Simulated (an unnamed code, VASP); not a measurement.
## NiO: VASP beside the unnamed code

Wanted: the spread between two codes on one cell, functional and k mesh. The cell is taken from a series of VASP runs on this material, whose earlier steps may have relaxed, scaled or displaced it; both programs get it as it stands.

Calculated with the unnamed code; plane waves, with VASP 6.6.1 beside it; relaxation of cell and atoms at LDA, DFT+U and relaxation of cell and atoms at PBEsol, DFT+U.

## (1) The structure

It takes space group Fm-3m (No. 225, cubic). The conventional cell has a = 4.060 Å, b = 4.060 Å, c = 4.060 Å, α = 90.00°, β = 90.00°, γ = 90.00°. Ni has 6 O at 2.03 Å nearest. Nearest to O lie 6 Ni at 2.03 Å. Farther neighbours and most contacts between anions are not listed.

As a file:

```cif
data_structure
_symmetry_space_group_name_H-M 'P 1'
_symmetry_Int_Tables_number 1
_cell_length_a 2.8707
_cell_length_b 2.8707
_cell_length_c 2.8707
_cell_angle_alpha 60.000
_cell_angle_beta 60.000
_cell_angle_gamma 60.000
_cell_volume 16.73
loop_
_atom_site_label
_atom_site_type_symbol
_atom_site_fract_x
_atom_site_fract_y
_atom_site_fract_z
_atom_site_occupancy
Ni1 Ni 0.00000 0.00000 0.00000 1
O2 O 0.50000 0.50000 0.50000 1
```

## (2) the unnamed code: relaxation of cell and atoms, LDA, DFT+U

The unnamed code runs on its default PAW (the set named soft_2) files.

The relaxed volume is the usual yardstick between codes: its relative difference is about their pressure difference at one cell divided by the bulk modulus.

Contents of input.yaml:

```yaml
crystal:
  lattice:
    - [0.0, 2.0298761379, 2.0298761379]
    - [2.0298761379, 0.0, 2.0298761379]
    - [2.0298761379, 2.0298761379, 0.0]
  atoms:
    - { symbol: Ni, position: [0.0, 0.0, 0.0], spin: 1.0 }
    - { symbol: O, position: [0.5, 0.5, 0.5] }
hamiltonian:
  xc: lda
  pseudopotentials: { kind: paw }
  hubbard: { sites: [{ species: Ni, l: d, u_eff: 6.2 }] }
magnetization:
  spin_polarized: true
kpoints:
  mp_grid: { grid: [8, 8, 8] }
scf:
  occupations: { method: gaussian, width: 0.03 }
relax:
  f_tol: 0.01
  max_steps: 60
  cell: { stress_tol: 0.05 }
output:
  forces: true
  stress: true
  write_density: true
  write_potential: true
  elf: true
  volumetric_format: npy
```

On the command line:

```
$ dft run input.yaml --threads 4 --pin off --max-ram 9216MiB --backend cpu --events-out ev --progress --plain --runs-dir out
```

Numbers of over 12 decimals in the logs are rounded to 6 here.

What it wrote:

```text
Ni: projections on atomic orbitals take those of the free atom [Ne] 3s2 3p6 3d8 4s2, of charge +0.00 (hamiltonian.pseudopotentials.projection_atoms); the dataset's partial waves leave at most 1.6e-6 of an orbital's norm unspanned inside its sphere
O: projections on atomic orbitals take those of the free atom [He] 2s2 2p4, of charge +0.00 (hamiltonian.pseudopotentials.projection_atoms); the dataset's partial waves leave at most 1.9e-8 of an orbital's norm unspanned inside its sphere
Engine: dft, aarch64-unknown-linux-gnu
Pseudopotentials: kind: paw
Pseudopotential: Ni, paw, valence charge 18, recommended cutoff 420 eV (normal), Ni.paw
Pseudopotential: O, paw, valence charge 6, recommended cutoff 420 eV (normal), O.paw
Functional definition: SPW92
  exchange = slater_x
  correlation = pw_c
Crystal: 2 atoms, lattice volume = 16.728 Å³
Basis set: ecut = 420 eV, 331 PW (Γ)
Bands: 17, of which v1, the nominal top of the filled ones, is band 12 counted from 1 (11 counted from 0)
Symmetry: 48 space group operations
Space group: Fm-3m (ITA 225), of the structure as read, at distance tolerance 2.6e-5 Å
Magnetic group: BNS 225.116 (UNI 1618), of the structure as read, at distance tolerance 2.6e-5 Å
k-points: 29 of 512
Non-local potential: Ni, projectors of the file, l = 0: 3, l = 1: 2, l = 2: 3, l = 3: 1
Non-local potential: O, projectors of the file, l = 0: 2, l = 1: 2, l = 2: 1
PAW form: soft (Blöchl's): semilocal exchange-correlation on the pseudo side does not see the compensation charge
PAW frozen core: Ni, regenerated for the run's functional, and the local potential with it (the file was generated under x = pbe(κ = 0.804, μ = 0.219515), c = pbe(β = 0.066725))
PAW frozen core: O, regenerated for the run's functional, and the local potential with it (the file was generated under x = pbe(κ = 0.804, μ = 0.219515), c = pbe(β = 0.066725))
PAW one-centre angular grid: Ni, 590 points (default); XC on 64 Gauss nodes
PAW one-centre angular grid: O, 110 points (default); XC on 64 Gauss nodes
Initial density: superposition of atomic densities (chi_scale 0.1, normalization cell, long waves kept (reshape's long-wave potential 0.00 eV rms))
Starting moments: Σ|m| = 1 μB on 1 of 2 sites
Initial wavefunctions: pseudopotential atomic-orbital guess
Functional: x = slater, c = lda
SCF iter   1: F=—  HF=-6328.056140 eV  |F-HF|=—  |Δ(HF+E_count)|=         —  Δρ=3.24e-1 (↑1.66e-1 ↓3.24e-1)  dr2=3.05e1  dr2_m=1.13e0  M=0.374 μB ∫|m|=0.374 μB  β_m=0.30  ethr=3.10e-3  ⟨swp⟩=5.1  Hψ=4365  notcnv=0
preconditioner: auto → none  [insulator: Δε(μ)=0.051 eV  Ē_g=17.146 eV  σ=0.030 eV  W_gap=0.54  n_scr=8 (ndim 8)  ℏωp=36.3 eV  f_vac=0.000  D(μ)=1.27/eV (n_scr^D=14)  ε∞_Penn≈5.5]
SCF iter   2: F=—  HF=-6327.025162 eV  |F-HF|=—  |Δ(HF+E_count)|=    1.03e0  Δρ=2.86e-1 (↑1.28e-1 ↓2.86e-1)  dr2=1.56e1  dr2_m=2.14e0  M=1.809 μB ∫|m|=1.813 μB  β_m=1.00  ethr=3.10e-3  ⟨swp⟩=3.8  Hψ=2822  notcnv=0  defer=46
SCF iter   3: F=—  HF=-6324.174840 eV  |F-HF|=—  |Δ(HF+E_count)|=    2.85e0  Δρ=6.38e-2 (↑6.38e-2 ↓5.37e-2)  dr2=1.09e0  dr2_m=3.43e-2  M=1.828 μB ∫|m|=1.830 μB  β_m=0.30  ethr=3.10e-3  ⟨swp⟩=3.1  Hψ=2613  notcnv=0  defer=36
SCF iter   4: F=—  HF=-6325.168500 eV  |F-HF|=—  |Δ(HF+E_count)|=   9.94e-1  Δρ=1.31e-1 (↑4.31e-2 ↓1.31e-1)  dr2=3.37e0  dr2_m=4.50e-1  M=1.442 μB ∫|m|=1.443 μB  β_m=0.30  ethr=3.10e-3  ⟨swp⟩=3.2  Hψ=2408  notcnv=0  defer=37
SCF iter   5: F=—  HF=-6324.982467 eV  |F-HF|=—  |Δ(HF+E_count)|=   1.86e-1  Δρ=5.41e-2 (↑2.67e-2 ↓5.41e-2)  dr2=3.81e-1  dr2_m=1.43e-1  M=1.945 μB ∫|m|=1.948 μB  β_m=1.00  ethr=3.10e-3  ⟨swp⟩=2.9  Hψ=2144  notcnv=0  defer=41
SCF iter   6: F=—  HF=-6325.216314 eV  |F-HF|=—  |Δ(HF+E_count)|=   2.34e-1  Δρ=2.92e-2 (↑1.74e-2 ↓2.92e-2)  dr2=2.62e-1  dr2_m=1.12e-2  M=2.000 μB ∫|m|=2.004 μB  β_m=1.00  ethr=1.59e-3  ⟨swp⟩=2.1  Hψ=1672  notcnv=0  defer=34
SCF iter   7: F=—  HF=-6325.402658 eV  |F-HF|=—  |Δ(HF+E_count)|=   1.86e-1  Δρ=1.32e-2 (↑1.10e-2 ↓1.32e-2)  dr2=7.47e-2  dr2_m=4.22e-4  M=2.000 μB ∫|m|=2.005 μB  β_m=0.30  ethr=1.09e-3  ⟨swp⟩=2.0  Hψ=1235  notcnv=0  defer=37
Mixer restart at iter 7: flushing history
spin-set hold released at iteration 7 (site moments contracting): the magnetisation degrees of freedom join the quasi-Newton model from the next iteration; the mixer history was flushed
SCF iter   8: F=—  HF=-6325.528734 eV  |F-HF|=—  |Δ(HF+E_count)|=   1.26e-1  Δρ=4.14e-3 (↑4.14e-3 ↓3.51e-3)  dr2=1.71e-3  dr2_m=4.36e-4  M=2.000 μB ∫|m|=2.005 μB  β_m=0.49  ethr=3.11e-4  ⟨swp⟩=2.4  Hψ=1893  notcnv=0  defer=39
SCF iter   9: F=—  HF=-6325.687085 eV  |F-HF|=—  |Δ(HF+E_count)|=   1.58e-1  Δρ=2.38e-2 (↑7.68e-3 ↓2.38e-2)  dr2=1.23e-1  dr2_m=1.03e-2  M=2.000 μB ∫|m|=2.008 μB  β_m=0.49  ethr=7.14e-6  ⟨swp⟩=3.0  Hψ=2111  notcnv=0  defer=39
Mixer restart at iter 9: flushing history
SCF iter  10: F=—  HF=-6323.152298 eV  |F-HF|=—  |Δ(HF+E_count)|=         —  Δρ=4.32e-3 (↑3.97e-3 ↓4.32e-3)  dr2=4.95e-4  dr2_m=2.36e-3  M=2.000 μB ∫|m|=2.010 μB  β_m=1.00  ethr=7.14e-6  ⟨swp⟩=3.0  Hψ=2453  notcnv=0  defer=39
Mixer restart at iter 10: flushing history
[...]
SCF iter   6: F=—  HF=-6324.891421 eV  |F-HF|=—  |Δ(HF+E_count)|=   3.24e-1  Δρ=5.44e-2 (↑2.28e-2 ↓5.44e-2)  dr2=6.70e-1  dr2_m=9.35e-2  M=1.970 μB ∫|m|=1.972 μB  β_m=1.00  ethr=1.94e-5  ⟨swp⟩=2.1  Hψ=1999  notcnv=0  defer=47
SCF iter   7: F=—  HF=-6325.569332 eV  |F-HF|=—  |Δ(HF+E_count)|=   6.78e-1  Δρ=7.31e-2 (↑4.83e-2 ↓7.31e-2)  dr2=2.18e0  dr2_m=2.84e-2  M=2.000 μB ∫|m|=2.006 μB  β_m=0.30  ethr=1.94e-5  ⟨swp⟩=3.2  Hψ=2391  notcnv=0  defer=38
Mixer restart at iter 7: flushing history
spin-set hold released at iteration 7 (site moments contracting): the magnetisation degrees of freedom join the quasi-Newton model from the next iteration; the mixer history was flushed
SCF iter   8: F=—  HF=-6325.480999 eV  |F-HF|=—  |Δ(HF+E_count)|=   8.83e-2  Δρ=2.16e-2 (↑1.73e-2 ↓2.16e-2)  dr2=9.59e-2  dr2_m=5.42e-3  M=2.000 μB ∫|m|=2.002 μB  β_m=0.31  ethr=1.94e-5  ⟨swp⟩=4.2  Hψ=2951  notcnv=0  defer=38
SCF iter   9: F=—  HF=-6325.581511 eV  |F-HF|=—  |Δ(HF+E_count)|=   1.01e-1  Δρ=1.79e-2 (↑8.39e-3 ↓1.79e-2)  dr2=8.29e-2  dr2_m=6.53e-3  M=2.000 μB ∫|m|=2.005 μB  β_m=0.31  ethr=1.94e-5  ⟨swp⟩=3.0  Hψ=2599  notcnv=0  defer=37
SCF iter  10: F=—  HF=-6325.714988 eV  |F-HF|=—  |Δ(HF+E_count)|=   1.33e-1  Δρ=6.02e-3 (↑6.02e-3 ↓4.75e-3)  dr2=1.50e-3  dr2_m=3.16e-3  M=2.000 μB ∫|m|=2.006 μB  β_m=0.45  ethr=1.94e-5  ⟨swp⟩=3.0  Hψ=2117  notcnv=0  defer=37
SCF iter  11: F=—  HF=-6325.735490 eV  |F-HF|=—  |Δ(HF+E_count)|=   2.05e-2  Δρ=3.43e-3 (↑2.65e-3 ↓3.43e-3)  dr2=5.58e-5  dr2_m=1.49e-3  M=2.000 μB ∫|m|=2.007 μB  β_m=0.59  ethr=6.27e-6  ⟨swp⟩=2.1  Hψ=2359  notcnv=0  defer=39
SCF iter  12: F=—  HF=-6325.735963 eV  |F-HF|=—  |Δ(HF+E_count)|=   4.73e-4  Δρ=1.32e-3 (↑2.01e-4 ↓1.32e-3)  dr2=2.08e-4  dr2_m=9.09e-5  M=2.000 μB ∫|m|=2.007 μB  β_m=0.79  ethr=2.33e-7  ⟨swp⟩=2.0  Hψ=1670  notcnv=0  defer=39
SCF iter  13: F=—  HF=-6325.735961 eV  |F-HF|=—  |Δ(HF+E_count)|=   2.43e-6  Δρ=1.21e-4 (↑1.21e-4 ↓8.35e-5)  dr2=9.00e-7  dr2_m=1.40e-6  M=2.000 μB ∫|m|=2.007 μB  β_m=0.90  ethr=2.33e-7  ⟨swp⟩=2.0  Hψ=1374  notcnv=0  defer=39
iter 14 met the thresholds in force, and the SCF goes on: an eigenvalue changes by 0.71 meV, over its tolerance of 0.50 meV (output.eigenvalues, Limitations)
SCF iter  14: F=-6325.735961 eV  HF=-6325.735961 eV  |F-HF|=7.68e-9  |Δ(HF+E_count)|=   3.99e-7  Δρ=1.49e-5 (↑8.61e-6 ↓1.49e-5)  dr2=1.03e-8  dr2_m=1.92e-8  M=2.000 μB ∫|m|=2.007 μB  β_m=0.95  ethr=4.17e-10  ⟨swp⟩=1.8  Hψ=2960  notcnv=0
SCF iter  15: F=-6325.735961 eV  HF=-6325.735961 eV  |F-HF|=1.98e-10  |Δ(HF+E_count)|=   6.73e-9  Δρ=1.20e-6 (↑7.54e-7 ↓1.20e-6)  dr2=2.68e-10  dr2_m=5.96e-11  M=2.000 μB ∫|m|=2.007 μB  ethr=4.30e-11  ⟨swp⟩=1.1  Hψ=2811  notcnv=0
SCF 1 converged in 15 iterations: F = -6325.735961 eV  dr2 = 2.68e-10
Symmetry: 8 space group operations
k-points: 78 of 512
Initial density: read from a saved state, or passed on in memory by an earlier SCF of this step, an earlier step, the calling program or the single point that the run made first
Initial wavefunctions: those read from a saved state, or passed on in memory by an earlier step or the calling program
iter 1 solved again at ethr=1.11e-12 eV; its pass at ethr=4.17e-6 eV (dr2=2.66e-10 eV) is discarded
SCF iter   1: F=—  HF=-6325.735961 eV  |F-HF|=—  |Δ(HF+E_count)|=         —  Δρ=1.20e-6 (↑7.50e-7 ↓1.20e-6)  dr2=2.66e-10  dr2_m=5.96e-11  M=2.000 μB ∫|m|=2.007 μB  ethr=1.11e-12  ⟨swp⟩=1.0  Hψ=16215  notcnv=0
SCF converged after 6 iterations
Magnetization: 2.0000 μB (13.0000 up, 11.0000 down)
Absolute magnetization: 2.0056 μB (∫|ρ↑−ρ↓|, with the PAW one-centre terms)
Spin contamination: 0.0016 ħ² per cell (⟨S²⟩ above its minimum at these occupations)
Per-site moments (μB) at R_I (Å): [(1.680668, 0.854396), (0.244512, 0.854396)]
Free energy (F): -6325.735961 eV
Harris-Foulkes:  -6325.735961 eV  (|F-HF|=0.00e0)
Internal energy: -6325.735961 eV  (E = F + TS)
E sigma→0 (E₀):  -6325.735961 eV
Fermi energy:    14.618102 eV
--- Per-component energies (eV) ---
  E_band       = -350.953831
  E_kinetic    = 450.662267
  E_local      = -3947.064554  (includes V_loc(G=0)·N_el)
  E_nonlocal   = 694.395690
  E_hartree    = 1618.287197
  E_xc         = -154.848294
  E_vxc        = -199.808722  (∫ρ·V_xc dr)
  E_hubbard    = 0.882364  (on-site DFT+U / exact-exchange correction)
  E_vhub       = -23.935966  (the Hubbard potential's part of the band-sum identity)
  E_paw        = -1710.783519  (= ΣΔE_a)
  E_vpaw       = -561.780079  (= ΣTr[D̂ρ^β])
  E_aug_tail   = 0.003118  (compensation charges beyond the density's cutoff)
  E_ewald      = -3277.801273
  E_core_change = 0.531042  (= ΣΔE_core)
  E_smearing   = -0.000000  (= −TS)
  E_closure    = 0.000000  (closes the sum)
  Σ components = -6325.735961   (vs F -6325.735961, Δ=0.00e0)
--- Forces (eV/Å), atoms counted from 1 ---
  atom   1  Ni    -0.00000000     0.00000000    -0.00000000
  atom   2  O      0.00000000    -0.00000000     0.00000000
  max |Σ_I F_I| component: 1.11e-29 eV/Å
--- Stress (GPa, compression-positive) ---
        0.041429      -0.000000      -0.000000
       -0.000000       0.041429       0.000000
       -0.000000       0.000000       0.041429
  P = ⅓ Tr σ = 0.0414 GPa (0.414 kbar)
--- Band table (eV; the first three rows and the last of 58) ---
  k-point 0 ↑: bands = [... 8 lower, 8.1761, 8.1761, 11.8747, 11.8747, 11.8747, 16.2427, 32.1951, 33.2880, ... 1 higher]
  k-point 1 ↑: bands = [... 8 lower, 8.2474, 8.2474, 11.1013, 12.2348, 12.2348, 17.2912, 29.4666, 32.6490, ... 1 higher]
  k-point 2 ↑: bands = [... 8 lower, 8.4910, 8.4910, 10.3626, 12.9741, 12.9741, 18.9937, 26.6102, 30.6834, ... 1 higher]
  k-point 28 ↓: bands = [... 8 lower, 10.5026, 11.1417, 11.1417, 16.1831, 16.7271, 23.5898, 25.6392, 25.6392, ... 1 higher]
--- Relaxed structure (5 steps of the walk, 5 accepted, 2 SCFs on fresh bases) ---
  F+E_penalty+E_count = -6325.73596144 eV   max|allowed force component| = 6.015e-30 eV/Å   (the final SCF, on the basis selected at the relaxed cell)
  cell:  # Å, volume = 17.7720 Å³
    - [0, 2.071264, 2.071264]
    - [2.071264, 0, 2.071264]
    - [2.071264, 2.071264, 0]
  atoms:
    - { symbol: Ni, position: [0, 0, 0] }
    - { symbol: O, position: [0.5, 0.5, 0.5] }
```

Wall time 6 s (4 threads of Arm Neoverse V1, shared host); peak memory 0.38 GiB.

[end of part 1 of 3]

[Lines on the potential files, build, host, timing and source positions are cut from VASP's logs without a mark.]

[Logs are printed without paths, hosts, clocks, repeated set-up lines and the standing remarks that a program may print on its own settings, such as how far it seeks lower states.]

[Hosts, paths, dates, database ids (printed as entryN), source tags and the programs' standing remarks are cut or masked in the printed files.]
